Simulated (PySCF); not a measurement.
Gas-phase reaction: 2 (CH3)2SiH2 + C2H2 (acetylene) = 2 (CH3)2Si + C2H6

Method: PySCF energies (xtb for GFN2) plus ideal-gas RRHO corrections (1 bar). † marks an energy on the PBE0/def2-TZVP geometry and frequencies; other levels use their own. CCSD(T) freezes the core. 6-31G* has spherical d functions here. All species are closed-shell singlets. B3LYP is the form with VWN-RPA correlation. (CH3)2Si: computed as isolated molecules; such fragments, hydroxides, amides, oligomers or adducts are transient or little studied in the gas. CCSD(T) isn't extrapolated to the basis-set limit.

| level | ΔH°(298 K), kJ |
|---|---|
| B3LYP/6-31G* | ? |
| BLYP/def2-TZVP† | ? |
| CCSD(T)/def2-TZVPP† | 150 |
| GFN2-xTB | ? |
| M06-2X/def2-TZVP† | ? |
| PBE/def2-SVP | 110 |
| PBE0/def2-QZVP† | 129 |
| LDA/def2-TZVP† | 111 |

**Question.** Complete the blanks.

**Answer.** 
- B3LYP/6-31G*, ΔH°(298 K), kJ: 107
- BLYP/def2-TZVP†, ΔH°(298 K), kJ: 141
- GFN2-xTB, ΔH°(298 K), kJ: 118
- M06-2X/def2-TZVP†, ΔH°(298 K), kJ: 134
